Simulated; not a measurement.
# What LiSnBr3 (model cell, started as cubic perovskite with Sn in the octahedra) distorts into, part 3 of 3

Which phase does LiSnBr3 (model cell, started as cubic perovskite with Sn in the octahedra) fall into along its unstable mode, and how much energy does it gain?

DFT PBEsol, scalar-relativistic, plane waves, PAW; PAW set soft_1.

So far. Step 5 (Energy along the mode, all amplitudes (two of the runs …): The lowest of the steps tried is the last one, at 0.6 Å, 25.2 meV/atom below the parent; the bottom of the well need not coincide with a step. Step 7 (The new phase in its own primitive cell): The largest force component left is 0.90 meV/Å and the pressure is 0.000 GPa, within the tolerances set. The cell now holds 39.41 Å³/atom. The relaxed cell has a = 7.916, c = 21.788 Å (conventional setting).

The structure was built from a prototype and need not be the compound's stable phase.

In doubt: the program warns that the response may not be converged on this k-mesh, which bears on the force constants and all frequencies.

## (8) Modes of the new phase, occupations fixed

A relaxed structure may still be a saddle point, so its zone-centre modes are computed. The response to a homogeneous field gives the Born charges and the dielectric tensor.

File input.yaml:

```yaml
crystal:
  lattice:
    - [3.9577507698, 2.2850084723, 7.2627550259]
    - [-3.9577507698, 2.2850084723, 7.2627550259]
    - [0.0, -4.5700169446, 7.2627550259]
  atoms:
    - { symbol: Li, position: [0.8519620747, 0.8519620747, 0.8519620747] }
    - { symbol: Li, position: [0.1480379253, 0.1480379253, 0.1480379253] }
    - { symbol: Sn, position: [0.5, 0.5, 0.5] }
    - { symbol: Sn, position: [0.0, 0.0, 0.0] }
    - { symbol: Br, position: [0.249402674, 0.249402674, 0.7721067505] }
    - { symbol: Br, position: [0.750597326, 0.750597326, 0.2278932495] }
    - { symbol: Br, position: [0.2278932495, 0.750597326, 0.750597326] }
    - { symbol: Br, position: [0.7721067505, 0.249402674, 0.249402674] }
    - { symbol: Br, position: [0.249402674, 0.7721067505, 0.249402674] }
    - { symbol: Br, position: [0.750597326, 0.2278932495, 0.750597326] }
kpoints:
  mp_grid: { grid: [6, 6, 6] }
hamiltonian:
  xc: pbesol
  pseudopotentials: { kind: paw, paw: { folder: soft_1 }, xc_functional: pbe }
scf:
  occupations: { method: fixed }
output:
  eigenvalues: true
phonons:
  method: dfpt
  dielectric: true
  rigid_motions: translations
```

On the command line:

```
> dft run input.yaml --threads 4 --pin off --max-ram 16384MiB --backend cpu --events-out ev --progress --plain --runs-dir out
```

Numbers of over 12 decimals in the logs are rounded to 6 here.

Output:

```text
[...]
Crystal: 10 atoms, lattice volume = 394.084 Å³
Basis set: ecut = 420 eV, 7693 PW (Γ), exchange–correlation on 120×120×120 points (8 copies of the dense FFT grid, shifted against one another)
Bands: 48, of which v1, the nominal top of the filled ones, is band 38 counted from 1 (37 counted from 0)
Symmetry: 12 space group operations
k-points: 112 of 216 (irreducible under 1 space group operation, time reversal used)
[...]
SCF iter   1: F=—  HF=-28735.387343 eV  |F-HF|=—  |Δ(HF+E_count)|=         —  Δρ=2.35e-2  dr2=3.73e0  ethr=3.10e-3  ⟨swp⟩=4.9  Hψ=20363  notcnv=0  defer=806
[...]
SCF iter  12: F=-28734.105625 eV  HF=-28734.105625 eV  |F-HF|=1.46e-11  |Δ(HF+E_count)|=  2.84e-10  Δρ=3.72e-8  dr2=8.09e-12  ethr=1.00e-12  ⟨swp⟩=19.5  Hψ=39953  notcnv=0
SCF 1 converged in 12 iterations: F = -28734.105625 eV  dr2 = 8.09e-12
[...]
NSCF: frozen V_eff on 6 k-points
[...]
── the response to a field inside a basis, on 10×10×10 k-points: an SCF that follows is theirs, and a resumed run solves both again ──
Bands: 39, of which v1, the nominal top of the filled ones, is band 38 counted from 1 (37 counted from 0)
k-points: 110
[...]
Eigensolver: Dense (110 Hₖ)
SCF iter   1: F=—  HF=-28733.898012 eV  |F-HF|=—  |Δ(HF+E_count)|=         —  Δρ=1.84e-4  dr2=1.09e-4  ethr=1.00e-1
[...]
SCF iter   5: F=-28733.898088 eV  HF=-28733.898088 eV  |F-HF|=4.19e-8  |Δ(HF+E_count)|=   1.24e-7  Δρ=1.47e-6  dr2=2.65e-8  ethr=4.17e-10
SCF 1 converged in 5 iterations: F = -28733.898088 eV  dr2 = 2.65e-8
[...]
WARN: field response: ε∞ stands inside a basis, on 10×10×10 points; the force constants stand on the 6×6×6 k-mesh, whose period is 10.39 times the interband length at k = (0.0000, 0.0000, 0.0000), direct gap 0.762 eV, under 14: take them and everything formed from them as unconverged, and compare with a denser kpoints.mp_grid
SCF converged after 12 iterations
Free energy (F): -28734.105625 eV
[...]
Internal energy: -28734.105625 eV  (E = F + TS)
E sigma→0 (E₀):  -28734.105625 eV
Fermi energy:    2.007365 eV
[...]
--- Band table (eV; the first three rows and the last of 112) ---
  k-point 0: bands = [... 34 lower, -0.2555, -0.2555, 0.0654, 2.0074, 2.7695, 2.8239, 2.8239, 4.6319, ... 6 higher]
  k-point 1: bands = [... 34 lower, -0.3472, -0.2657, -0.0073, 1.4497, 3.1270, 3.1319, 3.3898, 4.7798, ... 6 higher]
  k-point 2: bands = [... 34 lower, -0.4195, -0.2739, -0.1277, 0.6731, 3.8531, 3.9547, 4.2125, 5.1623, ... 6 higher]
  k-point 111: bands = [... 34 lower, -0.3892, -0.2081, -0.0270, 0.1495, 4.5775, 4.6635, 4.6635, 4.8243, ... 6 higher]
--- Phonons (Γ-DFPT): 9 representative perturbations + reference, on 112 of 216 k-points (Σ response iterations 34) ---
  k mesh reduced under 1 symmetry operation, with k and −k counted as one. Each operation leaves every solved perturbation unchanged. A smaller set is not considered because the run solves the response to a homogeneous field
  ASR residual: 1.229e-4 → 0.000e0 eV/Å²; symmetrization residual: 1.062e-5 eV/Å²
  ASR residual per site (eV/Å²): 2.14e-5 2.14e-5 3.45e-5 1.23e-4 9.28e-6 9.28e-6 8.52e-6 8.52e-6 8.52e-6 8.52e-6
  Γ frequencies (cm⁻¹): -24.18 -16.96 -16.96 0.00 0.00 0.00 13.08 28.27 28.27 44.82 45.60 45.60 54.91 54.91 64.38 64.38 70.20 77.75 104.35 104.35 124.17 124.17 125.41 154.17 261.33 261.33 270.23 270.23 280.05 290.34
  ε∞ (high-frequency dielectric tensor):
        5.687671    -0.000000     0.000000
       -0.000000     5.687671     0.000000
        0.000000     0.000000     6.494024
  softest optical mode at Γ: -24.18 cm⁻¹; the repairs (sum rule, projections) moved no ω² at Γ by more than (3.65 cm⁻¹)²
  Born effective charges Z* (e; rows j = field, columns β = displacement):
    site 0:
         1.10539   -0.00000    0.00000
        -0.00000    1.10539    0.00000
        -0.00000    0.00000    0.73744
    site 1:
         1.10539   -0.00000    0.00000
        -0.00000    1.10539    0.00000
        -0.00000    0.00000    0.73744
    site 2:
         5.12086   -0.00000   -0.00000
        -0.00000    5.12086    0.00000
        -0.00000    0.00000    4.43577
    site 3:
         3.89067   -0.00000    0.00000
        -0.00000    3.89067    0.00000
        -0.00000    0.00000    6.79752
    site 4:
        -0.40543   -0.00000    0.00000
        -0.00000   -3.33534   -2.08484
        -0.00000   -2.05624   -2.11803
    site 5:
        -0.40543   -0.00000    0.00000
        -0.00000   -3.33534   -2.08484
        -0.00000   -2.05624   -2.11803
    site 6:
        -2.60286   -1.26869    1.80552
        -1.26869   -1.13791    1.04242
         1.78076    1.02812   -2.11803
    site 7:
        -2.60286   -1.26869    1.80552
        -1.26869   -1.13791    1.04242
         1.78076    1.02812   -2.11803
    site 8:
        -2.60286    1.26869   -1.80552
         1.26869   -1.13791    1.04242
        -1.78076    1.02812   -2.11803
    site 9:
        -2.60286    1.26869   -1.80552
         1.26869   -1.13791    1.04242
        -1.78076    1.02812   -2.11803
  Z* charge neutrality: 3.573e-2 e pre-enforcement
  solved inside a basis spanned on kpoints, on 10×10×10 k-points transformed towards the longest dipole: ε∞ is read to err by 5.3e-2, Z* by 3.9e-2 e (field_mesh: kpoints solves on kpoints); Z* is corrected for what the basis lacks
  optical modes at Γ without the LO–TO term, one row a degenerate level:
      ω (cm⁻¹)  modes    IR ((D/Å)²/amu)
        -24.18      1             0.0000
        -16.96      2             0.0000
         13.08      1             0.0000
         28.27      2            11.9811
         44.82      1            28.2225
         45.60      2             8.1767
         54.91      2            17.0848
[...]
optical modes at Γ + LO–TO along q̂ = [1.0000, 0.0000, 0.0000]:
      ω (cm⁻¹)  modes    IR ((D/Å)²/amu)
[...]
optical modes at Γ + LO–TO along q̂ = [0.0000, 1.0000, 0.0000]:
      ω (cm⁻¹)  modes    IR ((D/Å)²/amu)
[...]
optical modes at Γ + LO–TO along q̂ = [0.0000, 0.0000, 1.0000]:
      ω (cm⁻¹)  modes    IR ((D/Å)²/amu)
[...]
64.38      2             0.0000
         70.20      1             0.0000
         76.85      1             0.0319
        104.35      2             2.3395
        124.17      2             0.0000
        124.75      1             0.2496
        154.17      1             0.0000
        160.88      1            26.7530
        261.33      2            19.8289
        270.23      2             0.0000
        280.05      1             0.0000
        294.94      1             4.4814
```

Elapsed: 15 min, on 4 threads of Arm Neoverse V2, shared host; peak memory 7.7 GiB; 57 min of CPU time.

This step gave:

- sum-rule residual before enforcement: 1.23e-4 eV/Å²
- miss of the charge sum rule: 0.03573 e
- estimated error of the dielectric tensor: 0.05309
- estimated error of the Born charges: 0.03906 e
- point group: -3m
- highest optical mode at the zone centre (no LO-TO term): 290.3 cm⁻¹
- lowest optical zone-centre mode: -24.18 cm⁻¹
- mean high-frequency dielectric constant: 5.956
- largest Born charge (third of the trace): 4.893 e
- top of the zone-centre spectrum with the field: 294.9 cm⁻¹

Without the LO-TO term. Patterns of degenerate modes are one choice out of their space. Modes at Γ, with each element's share of the kinetic energy (negative means imaginary):

| mode | frequency (cm⁻¹) | symmetry | Li % | Sn % | Br % |
| --- | --- | --- | --- | --- | --- |
| 1 | -24.2 | A2g | 0 | 0 | 100 |
| 2 | -17.0 | Eg | 4 | 0 | 96 |
| 3 | -17.0 | Eg | 4 | 0 | 96 |
| 4 | 0.0 | acoustic | 2 | 33 | 66 |
| 5 | 0.0 | acoustic | 2 | 32 | 66 |
| 6 | 0.0 | acoustic | 2 | 32 | 66 |
| 7 | 13.1 | A1u | 0 | 0 | 100 |
| 8 | 28.3 | Eu | 3 | 3 | 95 |
| 9 | 28.3 | Eu | 3 | 3 | 95 |
| 10 | 44.8 | A2u | 0 | 58 | 42 |
| 11 | 45.6 | Eu | 0 | 55 | 44 |
| 12 | 45.6 | Eu | 0 | 55 | 44 |
| 13 | 54.9 | Eu | 3 | 12 | 85 |
| 14 | 54.9 | Eu | 3 | 12 | 85 |
| 15 | 64.4 | Eg | 1 | 0 | 99 |
| 16 | 64.4 | Eg | 1 | 0 | 99 |
| 17 | 70.2 | A1g | 4 | 0 | 96 |
| 18 | 77.8 | A2u | 4 | 32 | 63 |
| 19 | 104.3 | Eu | 1 | 95 | 4 |
| 20 | 104.3 | Eu | 1 | 95 | 4 |
| 21 | 124.2 | Eg | 2 | 0 | 98 |
| 22 | 124.2 | Eg | 2 | 0 | 98 |
| 23 | 125.4 | A2u | 1 | 73 | 26 |
| 24 | 154.2 | A1g | 1 | 0 | 99 |
| 25 | 261.3 | Eu | 90 | 2 | 7 |
| 26 | 261.3 | Eu | 90 | 2 | 7 |
| 27 | 270.2 | Eg | 93 | 0 | 7 |
| 28 | 270.2 | Eg | 93 | 0 | 7 |
| 29 | 280.1 | A1g | 95 | 0 | 5 |
| 30 | 290.3 | A2u | 92 | 4 | 3 |

Displacements in mode 1 (-24.2 cm⁻¹), the largest set to 1:
```
Li1  0.00  0.00  0.00
Li2  0.00  0.00  0.00
Sn3  0.00  0.00  0.00
Sn4  0.00  0.00  0.00
Br5  1.00  0.00  0.00
Br6 -1.00  0.00  0.00
Br7  0.50 -0.87  0.00
Br8 -0.50  0.87  0.00
Br9 -0.50 -0.87  0.00
Br10 0.50  0.87  0.00
```

Displacements in mode 17 (70.2 cm⁻¹), the largest set to 1:
```
Li1  0.00  0.00  1.00
Li2  0.00  0.00 -1.00
Sn3  0.00  0.00  0.00
Sn4  0.00  0.00  0.00
Br5  0.00  0.39 -0.68
Br6  0.00 -0.39  0.68
Br7  0.34  0.20  0.68
Br8 -0.34 -0.20 -0.68
Br9  0.34 -0.20 -0.68
Br10-0.34  0.20  0.68
```

Optical modes at the zone centre, without and with the macroscopic field of the longitudinal modes; each column is sorted by frequency, so a row need not hold one and the same mode. Modes with and without the field, by row:

| rank among optical modes | no field (cm⁻¹) | q along (1, 0, 0) (cm⁻¹) | q along (0, 0, 1) (cm⁻¹) |
| --- | --- | --- | --- |
| 1 | -24.2 | -24.2 | -24.2 |
| 2 | -17 | -17 | -17 |
| 3 | -17 | -17 | -17 |
| 4 | 13.1 | 13.1 | 13.1 |
| 5 | 28.3 | 28.3 | 28.3 |
| 6 | 28.3 | 36.2 | 28.3 |
| 7 | 44.8 | 44.8 | 45.6 |
| 8 | 45.6 | 45.6 | 45.6 |
| 9 | 45.6 | 49.2 | 54.9 |
| 10 | 54.9 | 54.9 | 54.9 |
| 11 | 54.9 | 64.4 | 64.4 |
| 12 | 64.4 | 64.4 | 64.4 |
| 13 | 64.4 | 70.2 | 70.2 |
| 14 | 70.2 | 77.8 | 76.8 |
| 15 | 77.8 | 99.6 | 104.3 |
| 16 | 104.3 | 104.3 | 104.3 |
| 17 | 104.3 | 124.2 | 124.2 |
| 18 | 124.2 | 124.2 | 124.2 |
| 19 | 124.2 | 125.4 | 124.8 |
| 20 | 125.4 | 137.7 | 154.2 |
| 21 | 154.2 | 154.2 | 160.9 |
| 22 | 261.3 | 261.3 | 261.3 |
| 23 | 261.3 | 270.2 | 261.3 |
| 24 | 270.2 | 270.2 | 270.2 |
| 25 | 270.2 | 280.1 | 270.2 |
| 26 | 280.1 | 284.1 | 280.1 |
| 27 | 290.3 | 290.3 | 294.9 |

Born charge (rows field, columns displacement) (e), principal values of the symmetric part by kind of site:

| atom | atoms with these values | low | middle | high | mean |
| --- | --- | --- | --- | --- | --- |
| Li1 | 2 | 0.74 | 1.11 | 1.11 | 0.98 |
| Sn3 | 1 | 4.44 | 5.12 | 5.12 | 4.89 |
| Sn4 | 1 | 3.89 | 3.89 | 6.80 | 4.86 |
| Br5 | 6 | -4.88 | -0.57 | -0.41 | -1.95 |

In full for Sn3:

```
5.12 0.00 0.00
0.00 5.12 0.00
0.00 0.00 4.44
```

High-frequency dielectric tensor:

```
5.69 0.00 0.00
0.00 5.69 0.00
0.00 0.00 6.49
```

Transverse modes; imaginary modes are left out. Lines of the infrared spectrum (strongest = 100):

| position (cm⁻¹) | relative intensity |
| --- | --- |
| 13 | 0.0 |
| 28 | 42 |
| 45 | 100 |
| 46 | 29 |
| 55 | 61 |
| 64 | 0.0 |
| 70 | 0.0 |
| 78 | 2.9 |
| 104 | 8.3 |
| 124 | 0.0 |
| 125 | 0.6 |
| 154 | 0.0 |
| 261 | 70 |
| 270 | 0.0 |
| 280 | 0.0 |
| 290 | 8.2 |

Before it was imposed, the acoustic sum rule was missed by 1.2e-4 eV/Å² and the charge sum rule by 0.036 e. The charge miss is large and points to the mesh or the basis. The lowest optical mode is imaginary, 24.2i cm⁻¹, so the energy falls along it.

The log warns of the k mesh: “the force constants stand on the 6×6×6 k-mesh, whose period is 10.39 times the interband length at k = (0.0000, 0.0000, 0.0000), direct gap 0.762 eV, under 14: take them and everything formed from them as unconverged”.

## (9) Results

```
unstable mode of the parent                                                      : q = (-0.5, -0.5, -0.5), 160i cm⁻¹
depth at the lowest point sampled                                                : 25.2 meV/atom
largest atomic shift at that point                                               : 0.6 Å
space group reached (within 0.01 Å)                                              : R-3m
energy gained over the parent (first relaxation, on the mesh of the frozen mode) : 190 meV/atom
volume per atom, phase reached                                                   : 39.4 Å³
gap on the k-mesh, phase reached                                                 : 0.762 eV
lowest optical zone-centre mode, phase reached                                   : -24.2 cm⁻¹
highest optical mode at the zone centre (no LO-TO term), phase reached           : 290 cm⁻¹
```

Along this mode the structure falls into R-3m, 190 meV/atom below the parent. At the parent's cell the well is 25.18 meV/atom deep on the steps tried, with its lowest point at a shift of 0.6 Å. That is the last step tried, so the steps alone don't bracket the bottom of the well. Relaxing atoms and cell changes the gain by +165.25 meV/atom against the lowest step (energies at zero smearing). Most of the total comes from this relaxation. The new phase still has an imaginary mode at the zone centre of its cell, so it is a saddle point on the way to a lower structure. Of the 6 patterns followed to their end from this parent, this one ends 48.6 meV/atom above the lowest, Imma. Each path keeps the symmetry of its pattern, so a lower phase may lie along a pattern not tried. With the field response the log warns that the k mesh is coarse for the force constants too, so the frequencies may not be converged. In at least one run the field response is not settled by the k meshes in reach, so its dielectric tensor, Born charges and longitudinal modes are rough. Spin-orbit coupling is left out, which can matter for the heavy elements here. The PAW files were made for PBE and serve the other functionals too. The starting cell was built on a prototype and not taken from a measurement, so the phase need not exist.

[Logs are printed without paths, hosts, clocks, repeated set-up lines and the standing remarks that a program may print on its own settings, such as how far it seeks lower states.]

[Hosts, paths, dates, database ids (printed as entryN), source tags and the programs' standing remarks are cut or masked in the printed files.]
